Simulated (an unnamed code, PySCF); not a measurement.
C3H8O, charge +1, doublet, at a GFN2-xTB geometry (a state made from the parent by changing its charge; the spin is typed, not shown lowest). Base run: MP2/def2-SVP (PySCF).

PySCF was given this input:
```python
from pyscf import gto, scf, mp

mol = gto.M(
    atom='''
C    -1.11686068    0.91448982   -0.18267305
C    -0.00600462   -0.10553909   -0.23022074
C     1.42178445    0.38014405    0.02525684
O    -0.23004934   -1.29325109    0.38519967
H    -0.85733112    1.80854267   -0.74313154
H    -1.30269267    1.20090080    0.85824662
H    -2.06150487    0.52287621   -0.56590955
H     0.10248991   -0.34324818   -1.33571515
H     1.48797609    0.65481127    1.08373012
H     2.15372029   -0.41439145   -0.12331973
H     1.67146351    1.23495232   -0.59517657
H    -1.14724139   -1.45300350    0.66550005
''',
    basis='def2-svp',
    charge=1,
    spin=1,
    verbose=4,
)

mf = scf.UHF(mol)
mf.kernel()

pt = mp.MP2(mf)
pt.kernel()
print('E(MP2) = %.10f' % pt.e_tot)
```

The same geometry, method and basis name were run in the unnamed code and PySCF, at each program's defaults and at the settings that a row names. The base is PySCF at its defaults. Differences at the defaults can come from grids, fitting, cores and function types together.

```csv
code and settings,ΔE vs base (mEh),basis functions,E (Eh),SCF cycles
"PySCF, defaults (exact integrals, spherical functions, all electrons correlated)",0.000,96,-193.23321,20
"unnamed code, defaults (factorised integrals, spherical functions, frozen core)",11.907,96,-193.22130,-
"PySCF, frozen core",11.903,96,-193.22131,20
"unnamed code, high accuracy, frozen core",11.903,96,-193.22131,-
```

Open shells are given as the SCF converged; they aren't shown to be the lowest states, and a large step between rows can be another state.
